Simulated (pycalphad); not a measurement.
**Effect of Cu content in Al-Cu-Mg**

All values are pycalphad results on the COST 507 light-alloy database (1999) (1 atm), not direct measurements. These are 1990s assessments: newer ones move some temperatures and phases. Amounts are mole fractions of atoms.

### Question
One of these alloys has its liquidus at 879 K, its solidus at 782 K, and holds FCC_A1 0.76, ALCU_THETA 0.16, SPHASE 0.08 at 540 K. Which?
(A) Al-5.663Cu-2Mg (wt.%)
(B) Al-15.93Cu-1.878Mg (wt.%)
(C) Al-20.6Cu-1.822Mg (wt.%)
(D) Al-29.17Cu-1.721Mg (wt.%)
(E) Al-10.95Cu-1.937Mg (wt.%)

### Answer
B, Al-15.93Cu-1.878Mg (wt.%). The others: Al-5.663Cu-2Mg (wt.%), liquidus 908, solidus 790; Al-10.95Cu-1.937Mg (wt.%), liquidus 894, solidus 785; Al-20.6Cu-1.822Mg (wt.%), liquidus 864, solidus 778; Al-29.17Cu-1.721Mg (wt.%), liquidus 830, solidus 776

Database names, with the compositions (at.%) that they take in these runs: ALCU_THETA: Al 67 Cu 32; SPHASE: Al 50 Cu 25 Mg 25. FCC_A1 is fcc.
